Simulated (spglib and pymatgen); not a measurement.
Simulated powder pattern, Cu Kα1, λ = 1.54056 Å (kinematic, ideal powder, no thermal factors, no anomalous dispersion; the 14 strongest lines at most, above 1 %, up to 2θ = 90°):

| 2θ (°) | I/Imax (%) |
|---|---|
| 15.77 | 25 |
| 17.94 | 100 |
| 22.05 | 38 |
| 22.68 | 42 |
| 28.28 | 41 |
| 28.51 | 41 |
| 29.08 | 27 |
| 29.83 | 31 |
| 31.84 | 52 |
| 32.04 | 18 |
| 35.31 | 21 |
| 36.33 | 19 |
| 44.35 | 20 |
| 44.85 | 30 |

Question: To which candidate does the pattern belong?
A. SmBO3, P-1 (No. 2), a = 6.2386 Å, b = 6.4901 Å, c = 6.4945 Å, α = 93.08°, β = 107.93°, γ = 107.56°
B. Sm3FeO6, Cmc2₁ (No. 36), a = 9.0676 Å, b = 11.3705 Å, c = 5.5505 Å, α = β = γ = 90.00°
C. SmCoO3, Pnma (No. 62), a = 5.3801 Å, b = 7.4923 Å, c = 5.2555 Å, α = β = γ = 90.00°
D. Sm(BO2)3, C2/c (No. 15), a = 9.7113 Å, b = 8.0554 Å, c = 6.2715 Å, α = γ = 90.00°, β = 126.23°

Answer: D, Sm(BO2)3, C2/c (No. 15), a = 9.7113 Å, b = 8.0554 Å, c = 6.2715 Å, α = γ = 90.00°, β = 126.23°

Other candidates: Sm3FeO6, DFT-relaxed, Materials Project mp-1105484; SmCoO3, DFT-relaxed, Materials Project mp-20016; SmBO3, DFT-relaxed, Materials Project mp-8627.

The structure is the DFT-relaxed one (GGA, GGA+U or r2SCAN) of Materials Project entry mp-11709. By spglib and pymatgen, symprec 0.01 Å.
